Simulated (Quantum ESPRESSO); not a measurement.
# Worked example: self-consistent single point of Ag (P6_3/mmc, 4 atoms in the cell) in Quantum ESPRESSO

Computed with LDA (PZ), PSlibrary ultrasoft (LDA) pseudopotentials (plane waves; Quantum ESPRESSO 7.5).

Input as run:

```fortran
&control
  calculation = 'scf'
  prefix = 'Ag'
  outdir = './tmp'
  pseudo_dir = './'
  tprnfor = .true.
  tstress = .true.
/
&system
  ibrav = 0
  nat = 4
  ntyp = 1
  ecutwfc = 50
  ecutrho = 300
  occupations = 'smearing'
  smearing = 'fermi-dirac'
  degauss = 0.0073499
/
&electrons
  conv_thr = 1.0e-11
  mixing_beta = 0.3
/
ATOMIC_SPECIES
Ag   107.8682  Ag.pz-n-rrkjus_psl.1.0.0.UPF
CELL_PARAMETERS bohr
   5.63546938     0.00000000     0.00000000
  -2.81773469     4.88045965     0.00000000
   0.00000000     0.00000000    18.32018613
ATOMIC_POSITIONS crystal
Ag    0.00000000    0.00000000    0.00000000
Ag    0.00000000    0.00000000    0.50000000
Ag    0.33333333    0.66666667    0.25000000
Ag    0.66666667    0.33333333    0.75000000
K_POINTS automatic
13 13 4  0 0 0
```

Log, with long lists cut:

```
     file Ag.pz-n-rrkjus_psl.1.0.0.UPF: wavefunction(s)  5S renormalized
     Message from routine setup:
     using ibrav=0 with symmetry is DISCOURAGED, use correct ibrav instead
     G-vector sticks info
     --------------------
     sticks:   dense  smooth     PW     G-vecs:    dense   smooth      PW
     Sum         661     433    127                44273    24071    3927

     bravais-lattice index     =            0
     lattice parameter (alat)  =       5.6355  a.u.
     unit-cell volume          =     503.8726 (a.u.)^3
     number of atoms/cell      =            4
     number of atomic types    =            1
     number of electrons       =        44.00
     number of Kohn-Sham states=           26
     kinetic-energy cutoff     =      50.0000  Ry
     charge density cutoff     =     300.0000  Ry
     scf convergence threshold =      1.0E-11
     mixing beta               =       0.3000
     number of iterations used =            8  plain     mixing
     Exchange-correlation= LDA
                           (   1   1   0   0   0   0   0)

     crystal axes: (cart. coord. in units of alat)
               a(1) = (   1.000000   0.000000   0.000000 )
               a(2) = (  -0.500000   0.866025   0.000000 )
               a(3) = (   0.000000   0.000000   3.250871 )

     reciprocal axes: (cart. coord. in units 2 pi/alat)
               b(1) = (  1.000000  0.577350 -0.000000 )
               b(2) = (  0.000000  1.154701  0.000000 )
               b(3) = (  0.000000 -0.000000  0.307610 )

     ./Ag.pz-n-rrkjus_psl.1.0.0.UPF
     Pseudo is Ultrasoft + core correction, Zval = 11.0
     Using radial grid of 1237 points,  6 beta functions with:
     Q(r) pseudized with 0 coefficients

     atomic species   valence    mass     pseudopotential
     Ag               11.00   107.86820     Ag( 1.00)

     24 Sym. Ops., with inversion, found (12 have fractional translation)

   Cartesian axes

     site n.     atom                  positions (alat units)
         1        Ag     tau(   1) = (   0.0000000   0.0000000   0.0000000  )
         2        Ag     tau(   2) = (   0.0000000   0.0000000   1.6254357  )
         3        Ag     tau(   3) = (  -0.0000000   0.5773503   0.8127178  )
         4        Ag     tau(   4) = (   0.5000000   0.2886751   2.4381535  )

     number of k points=    63  Fermi-Dirac smearing, width (Ry)=  0.0073
                       cart. coord. in units 2pi/alat
        k(    1) = (   0.0000000   0.0000000   0.0000000), wk =   0.0029586
        k(    2) = (   0.0000000   0.0000000   0.0769025), wk =   0.0059172
        k(    3) = (   0.0000000   0.0000000  -0.1538049), wk =   0.0029586
   [... 60 lines left out ...]

     Dense  grid:    44273 G-vectors     FFT dimensions: (  32,  32, 108)

     Smooth grid:    24071 G-vectors     FFT dimensions: (  25,  25,  90)

     Initial potential from superposition of free atoms

     starting charge      43.9989, renormalised to      44.0000

     Self-consistent Calculation

     iteration #  1     ecut=    50.00 Ry     beta= 0.30
     Davidson diagonalization with overlap
     ethr =  1.00E-02,  avg # of iterations =  3.4

     Threshold (ethr) on eigenvalues was too large:
     Diagonalizing with lowered threshold

     Davidson diagonalization with overlap
     c_bands:  1 eigenvalues not converged
     c_bands:  1 eigenvalues not converged
     c_bands:  1 eigenvalues not converged
     c_bands:  1 eigenvalues not converged
     c_bands:  1 eigenvalues not converged
     c_bands:  2 eigenvalues not converged
     ethr =  2.50E-06,  avg # of iterations = 13.2

     total energy              =    -336.81863462 Ry
     estimated scf accuracy    <       0.01029331 Ry

     iteration #  2     ecut=    50.00 Ry     beta= 0.30
     Davidson diagonalization with overlap
     ethr =  2.34E-05,  avg # of iterations =  2.0

     total energy              =    -336.81971003 Ry
     estimated scf accuracy    <       0.00103928 Ry

     iteration #  3     ecut=    50.00 Ry     beta= 0.30
     Davidson diagonalization with overlap
     c_bands:  1 eigenvalues not converged
     ethr =  2.36E-06,  avg # of iterations =  2.2

     total energy              =    -336.81978178 Ry
     estimated scf accuracy    <       0.00027436 Ry

   [... 6 blocks of this kind left out ...]

     iteration # 10     ecut=    50.00 Ry     beta= 0.30
     Davidson diagonalization with overlap
     ethr =  9.34E-13,  avg # of iterations =  2.1

     total energy              =    -336.81979812 Ry
     estimated scf accuracy    <          5.2E-11 Ry

     iteration # 11     ecut=    50.00 Ry     beta= 0.30
     Davidson diagonalization with overlap
     ethr =  1.17E-13,  avg # of iterations =  3.7

     End of self-consistent calculation

          k = 0.0000 0.0000 0.0000 (  3029 PWs)   bands (ev):

     3.6342   4.9729   4.9737   5.0275   6.4233   6.4233   6.4267   6.4267
     6.4559   6.6206   6.6206   6.6541   6.6541   6.6654   6.6737   7.1631
     7.1631   7.4473   7.4473   7.6418   7.6418   7.9906   7.9906  10.6860
    13.9897  21.4357

          k = 0.0000 0.0000 0.0769 (  3011 PWs)   bands (ev):

     3.7488   4.5528   5.0486   5.1198   6.3894   6.4331   6.4440   6.4440
     6.4521   6.4521   6.5865   6.5865   6.6171   6.6171   7.2064   7.2064
     7.3940   7.3940   7.4531   7.7166   7.7166   7.9513   7.9513   9.9165
    14.9597  19.0751

   [... 61 blocks of this kind left out ...]

     the Fermi energy is    10.9524 ev

!    total energy              =    -336.81979812 Ry
     estimated scf accuracy    <          3.0E-12 Ry
     smearing contrib. (-TS)   =      -0.00336316 Ry
     internal energy E=F+TS    =    -336.81643496 Ry

     The total energy is F=E-TS. E is the sum of the following terms:
     one-electron contribution =     -32.18962526 Ry
     hartree contribution      =      62.27490512 Ry
     xc contribution           =     -88.04074102 Ry
     ewald contribution        =    -278.86097380 Ry

     convergence has been achieved in  11 iterations

     Forces acting on atoms (cartesian axes, Ry/au):

     atom    1 type  1   force =     0.00000000    0.00000000    0.00000000
   [... zero for the other atoms too ...]

     Total force =     0.000000     Total SCF correction =     0.000000

          total   stress  (Ry/bohr**3)                   (kbar)     P=     -152.86
  -0.00106522  -0.00000000   0.00000000         -156.70       -0.00        0.00
  -0.00000000  -0.00106522   0.00000000           -0.00     -156.70        0.00
   0.00000000   0.00000000  -0.00098697            0.00        0.00     -145.19

   JOB DONE.
```

The run converged in 11 iterations.

The starting cell comes from a database of computed structures (which also holds hypothetical and non-ambient phases and stackings), without a prior relaxation at this level. Its lattice was rescaled by a random factor within 2.5 % of one. With a pressure of about -15 GPa the cell is away from its equilibrium volume at this level.

Cost on one core of a shared machine: roughly 3 min.
